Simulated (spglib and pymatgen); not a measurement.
```cif
data_Be24Ti2
_chemical_formula_sum 'Ti2 Be24'
_space_group_name_H-M_alt 'I4/mmm'
_space_group_IT_number 139
_space_group_name_Hall '-I 4 2'
_cell_length_a 7.32451
_cell_length_b 7.32451
_cell_length_c 4.16368
_cell_angle_alpha 90.000
_cell_angle_beta 90.000
_cell_angle_gamma 90.000
loop_
_atom_site_label
_atom_site_type_symbol
_atom_site_symmetry_multiplicity
_atom_site_Wyckoff_symbol
_atom_site_fract_x
_atom_site_fract_y
_atom_site_fract_z
_atom_site_occupancy
Ti1 Ti 2 a 0.00000 0.00000 0.00000 1
Be1 Be 8 f 0.25000 0.25000 0.25000 1
Be2 Be 8 i 0.00000 0.35078 0.00000 1
Be3 Be 8 j 0.00000 0.21707 0.50000 1
```

Q: Compute the powder pattern for Mo Kα radiation (λ = 0.71073 Å).

A: Simulated powder pattern, Mo Kα, λ = 0.71073 Å (kinematic, ideal powder, no thermal factors, no anomalous dispersion; the 30 strongest lines at most, above 1 %, up to 2θ = 45°):

```csv
2θ (°),d (Å),I/Imax (%),hkl
7.87,5.179,94,(110)
11.14,3.662,30,(200)
11.27,3.620,81,(101)
15.77,2.590,22,(220)
15.87,2.574,100,(211)
17.65,2.316,40,(310)
19.43,2.106,59,(301)
19.66,2.082,17,(002)
21.20,1.932,15,(112)
22.38,1.831,39,(400)
22.45,1.826,94,(321)
22.65,1.810,56,(202)
23.76,1.726,12,(330)
26.54,1.548,23,(312)
28.65,1.436,11,(510)
29.80,1.382,20,(431)+(501)
29.96,1.375,7.0,(402)
31.02,1.329,9.6,(332)
31.91,1.293,11,(521)
32.05,1.287,16,(422)
32.29,1.278,10,(213)
32.87,1.256,9.8,(530)
34.26,1.207,9.6,(303)
34.98,1.182,11,(512)
35.74,1.158,7.4,(620)
35.78,1.157,9.4,(611)
36.13,1.146,20,(323)
38.59,1.076,11,(532)
39.32,1.056,18,(631)
39.44,1.053,15,(602)
```

The structure is the DFT-relaxed one (GGA, GGA+U or r2SCAN) of Materials Project entry mp-1104067. (spglib and pymatgen; tolerance 0.01 Å.)
